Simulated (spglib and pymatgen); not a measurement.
Space group P6₃/mmc (No. 194); a = b = 3.4991 Å, c = 11.6818 Å, α = β = 90.00°, γ = 120.00°

```csv
atom,site,symmetry,x,y,z
Ti,4f,3m.,0.3333,0.6667,0.1165
P,2d,-6m2,0.6667,0.3333,0.2500
P,2a,-3m.,0.0000,0.0000,0.0000
```

In the conventional cell, repeated periodically, the P atom at (0.0000, 0.0000, 0.0000) of the first cell is replaced by Sc; no atom relaxes.

Give the symmetry of the changed crystal and its independent sites.

Trigonal, point group -3m (order 12, from 24), Pearson symbol hP8. Geometry alone; nothing is said of energy. Sites in one of the equivalent settings:

Space group P-3m1 (No. 164); a = b = 3.4991 Å, c = 11.6818 Å, α = β = 90.00°, γ = 120.00°

| atom | site | symmetry | x | y | z |
|---|---|---|---|---|---|
| Ti | 2d | 3m. | 0.3333 | 0.6667 | 0.3835 |
| Ti | 2d | 3m. | 0.3333 | 0.6667 | 0.1165 |
| P | 2d | 3m. | 0.6667 | 0.3333 | 0.2500 |
| P | 1b | -3m. | 0.0000 | 0.0000 | 0.5000 |
| Sc | 1a | -3m. | 0.0000 | 0.0000 | 0.0000 |

Coordinates from mp-739 of the Materials Project (computed, not measured). By spglib and pymatgen, symprec 0.01 Å.
